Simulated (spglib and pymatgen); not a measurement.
```cif
data_In3Rh3Sm3
_chemical_formula_sum 'Sm3 In3 Rh3'
_space_group_name_H-M_alt 'P-62m'
_space_group_IT_number 189
_space_group_name_Hall 'P -6 -2'
_cell_length_a 7.53123
_cell_length_b 7.53123
_cell_length_c 4.00772
_cell_angle_alpha 90.000
_cell_angle_beta 90.000
_cell_angle_gamma 120.000
loop_
_atom_site_label
_atom_site_type_symbol
_atom_site_symmetry_multiplicity
_atom_site_Wyckoff_symbol
_atom_site_fract_x
_atom_site_fract_y
_atom_site_fract_z
_atom_site_occupancy
Sm1 Sm 3 g 0.59098 0.59098 0.50000 1
In1 In 3 f 0.25213 0.25213 0.00000 1
Rh1 Rh 2 c 0.33333 0.66667 0.00000 1
Rh2 Rh 1 b 0.00000 0.00000 0.50000 1
```

### Question
Decompose the zone-centre vibrations into irreducible representations and say which are IR or Raman active.

### Answer
Point group -6m2, 9 atoms in the primitive cell, 27 modes. Γ = 2A1' + 2A2' + 7E' + A1'' + 4A2'' + 2E''. Acoustic: E' + A2''. IR active: 6E' + 3A2''. Raman active: 2A1' + 6E' + 2E''. Silent: 2A2' + A1''. (Labels as in phonopy's character tables, standard setting.)

Coordinates from mp-20789 of the Materials Project (computed, not measured). Analysis: spglib and pymatgen, 0.01 Å.
